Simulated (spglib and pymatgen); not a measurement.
KDyO₂: trigonal, a = 3.4516 Å, b = 3.4516 Å, c = 18.6083 Å, α = 90.00°, β = 90.00°, γ = 120.00°.

Problem. Compute d for (-1 1 1) and (301) and their interplanar angle.

Solution. d(-1 1 1) = 2.951 Å, d(301) = 0.995 Å, angle between normals 119.0°; both lie in the zone [1 4 -3].

Problem. Compute d for (1 -1 2) and (1 -2 2) and their interplanar angle.

Solution. d(1 -1 2) = 2.846 Å, d(1 -2 2) = 1.697 Å, angle between normals 29.9°; both lie in the zone [2 0 -1].

Problem. Compute d for (3 -1 -1) and (3 3 -1) and their interplanar angle.

Solution. d(3 -1 -1) = 1.128 Å, d(3 3 -1) = 0.575 Å, angle between normals 49.1°; both lie in the zone [103].

Coordinates from mp-1178141 of the Materials Project (computed, not measured). (spglib and pymatgen; tolerance 0.01 Å.)
